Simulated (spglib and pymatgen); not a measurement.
La(AlZn)$_{2}$: one structure

```
CELL_PARAMETERS angstrom
     -2.12366     2.12366     5.46683
      2.12366    -2.12366     5.46683
      2.12366     2.12366    -5.46683
ATOMIC_POSITIONS crystal
  La 0.00000 0.00000 0.00000
  Al 0.25000 0.75000 0.50000
  Al 0.75000 0.25000 0.50000
  Zn 0.61337 0.61337 0.00000
  Zn 0.38663 0.38663 0.00000
```

**Question.** Give the reciprocal lattice vectors (with 2π) and the volume of the Brillouin zone.

**Answer.** rows in 1/Å:
```
0.0000  1.4793  0.5747
1.4793  0.0000  0.5747
1.4793  1.4793  0.0000
```

Zone volume 2.515 Å⁻³.

**Question.** Reduce the Γ-centred 8×8×8 Monkhorst–Pack mesh by symmetry and time reversal: how many points are left?

**Answer.** 59 of 512.

**Question.** Give a standard band path and its points in this reciprocal basis.

**Answer.** One answer among several that fit: the path of Hinuma et al. (seekpath, lattice type tI2): Γ–X, X–P, P–N, N–Γ, Γ–M, M–S, S_0–Γ, X–R, G–M.

```csv
point,k1,k2,k3
Γ,0.0000,0.0000,0.0000
X,0.0000,0.0000,0.5000
P,0.2500,0.2500,0.2500
N,0.0000,0.5000,0.0000
M,0.5000,0.5000,-0.5000
S,0.2877,0.7123,-0.2877
S_0,-0.2877,0.2877,0.2877
R,-0.0755,0.0755,0.5000
G,0.5000,0.5000,-0.0755
```

Coordinates from mp-569713 of the Materials Project (computed, not measured). Worked out with spglib and pymatgen to 0.01 Å.
